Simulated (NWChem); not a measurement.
```json
[
 {"": "A", "SMILES": "[CH3][Al]([Cl])[OH]", "formula": "CH4AlClO", "geometry optimised at": "B3LYP/6-31G* (spherical d)"},
 {"": "B", "SMILES": "F[SiH](Cl)OC", "formula": "CH4ClFOSi", "geometry optimised at": "PBE-D3(BJ)/def2-SVP"},
 {"": "C", "SMILES": "[OH][Zn]1[NH]C=[NH]->1", "formula": "CH4N2OZn", "geometry optimised at": "PBE-D3(BJ)/def2-SVP"},
 {"": "D", "SMILES": "[CH3][Al]([F])[SH]", "formula": "CH4AlFS", "geometry optimised at": "PBE0/def2-SVP"}
]
```

Question: Rank by vertical ionisation energy (ΔSCF), lowest first, as NWChem gives it at B3LYP/6-31G*. Flexible species stand in one conformer each, which need not be the lowest.

Answer: C (8.66 eV), D (10.19 eV), A (10.68 eV), B (11.01 eV)
